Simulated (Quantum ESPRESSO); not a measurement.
**CaS (Fm-3m) under strain**

```xyz
2
Lattice="0.0000 2.8524 2.8524 2.8524 0.0000 2.8524 2.8524 2.8524 0.0000" Properties=species:S:1:pos:R:3 pbc="T T T"
Ca     0.0000     0.0000     0.0000
S      2.8524     2.8524     2.8524
```
The cell was made here from a computed Materials Project entry: atoms relaxed in the unchanged cell (PBE without dispersion, pw.x of a modified build of Quantum ESPRESSO, symmetry kept). The parent is CaS in Fm-3m; whether this form has been observed was not checked. Stability against distortions was not tested.

The last row's change in full: strained by +2 % along the cube axis and by -1 % across it, atoms relaxed (PBE, pw.x of Quantum ESPRESSO); the other rows go along the same path.

Method: field gradients by PBE PAW (JTH datasets; density from pw.x of Quantum ESPRESSO, gradients reconstructed from it by a script), 20 Ha, k-mesh 7×7×7 through Γ. Values are those of the named site's first atom. Cores are frozen. Against all-electron runs on small test molecules, this scheme's |Vzz| missed by −3 % on S. Ca had no test against all-electron runs. Static lattice: thermal averaging is not included.

Unchanged cell: Vzz Ca (a.u.) = 0.000, Vzz S (a.u.) = 0.000.

Question: How do these values move along the path (axial strain (%): -2, -1, +1, +2)?

Answer: 
| axial strain (%) | Vzz Ca (a.u.) | Vzz S (a.u.) |
|---|---|---|
| -2 | -0.117 | -0.091 |
| -1 | -0.058 | -0.045 |
| 0 | 0.000 | 0.000 |
| +1 | 0.056 | 0.043 |
| +2 | 0.110 | 0.084 |

As single numbers, gradients under 0.02 a.u. lie near what cutoff and mesh leave (some 0.003 a.u. in our sweeps); these rows share cutoff and mesh counts, so their differences are steadier.
